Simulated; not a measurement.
System: C$_{4}$H$_{11}$Ge, charge -1, multiplicity 1. It need not be the lowest isomer of its formula. Whether it binds its extra electron was not tested at this geometry. 
Coordinates optimised at B3LYP-D3(BJ)/def2-TZVP:
```xyz
16

C     -0.4210    -1.2090    -1.5656
Ge    -0.0131    -0.0909    -0.1050
C     -0.0221     1.8464    -0.6231
C     -1.3761    -0.2470     1.3577
C      1.7230    -0.1965     0.9702
H     -0.4726    -2.2662    -1.2783
H      0.2892    -1.0885    -2.3926
H      0.1635     2.4934     0.2393
H     -0.9867     2.1068    -1.0628
H      0.7534     2.0387    -1.3695
H     -2.3701    -0.0319     0.9608
H     -1.3836    -1.2650     1.7564
H     -1.1632     0.4423     2.1799
H      1.8253    -1.1943     1.4063
H      2.5769    -0.0323     0.3068
H      1.7626     0.5430     1.7789
```
Charge -1, spin multiplicity 1.

Basis-set convergence of Hartree-Fock and MP2 correlation energies (hartree) with the program. Correlated levels leave the core frozen unless marked. No spin-orbit coupling. The frozen core is the preceding noble-gas configuration, with the filled d and f shells of earlier blocks. No relativistic terms.

```json
[
 {"basis": "aug-cc-pVDZ", "functions": "227", "E(HF)": "-2233.17187", "E(corr, MP2)": "-0.74117"},
 {"basis": "aug-cc-pVTZ", "functions": "496", "E(HF)": "___", "E(corr, MP2)": "___"}
]
```

### Question
Fill in the missing entries.

### Answer

- aug-cc-pVTZ, E(HF): -2233.28830
- aug-cc-pVTZ, E(corr, MP2): -0.87954
